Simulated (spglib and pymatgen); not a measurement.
# La2Si3Rh: one structure

The cell below is in an arbitrary setting: basis, origin, orientation and order of atoms are not standard.

```xyz
12
Lattice="2.3303 2.0426 -3.0791 6.5608 -4.9394 -4.5092 -2.7258 -5.4127 -5.6537" Properties=species:S:1:pos:R:3 pbc="T T T"
La     4.1942    -7.9561    -9.8120
La     2.0789    -4.4651    -9.0969
La     3.4418    -1.7588    -6.2701
La     5.5571    -5.2498    -6.9852
Rh     2.0259    -0.7143    -3.5499
Rh     2.5274    -4.8458    -5.9111
Si     2.7784    -6.9131    -7.0926
Si     1.7749     1.3530    -2.3683
Si     0.6617    -3.4196    -6.3770
Si     4.1423    -4.2049    -4.2637
Si     0.4110    -1.3554    -5.1973
Si     3.8917    -2.1405    -3.0839
```

Q: Reduce this cell to its standard setting and name the space group.

A: Hexagonal, point group 6/mmm, Pearson symbol hP12; the primitive cell holds 12 atoms. Sites, in one of the equivalent choices of origin:

Space group P6/mmm (No. 191); a = b = 8.288 Å, c = 4.368 Å, α = β = 90.00°, γ = 120.00°

```json
[
 {"atom": "La", "site": "1b", "symmetry": "6/mmm", "x": "0.0000", "y": "0.0000", "z": "0.5000"},
 {"atom": "La", "site": "3g", "symmetry": "mmm", "x": "0.5000", "y": "0.5000", "z": "0.5000"},
 {"atom": "Si", "site": "6l", "symmetry": "mm2", "x": "0.1665", "y": "0.3331", "z": "0.0000"},
 {"atom": "Rh", "site": "2c", "symmetry": "-6m2", "x": "0.3333", "y": "0.6667", "z": "0.0000"}
]
```

Coordinates from mp-1211323 of the Materials Project (computed, not measured). Analysis: spglib and pymatgen, 0.01 Å.
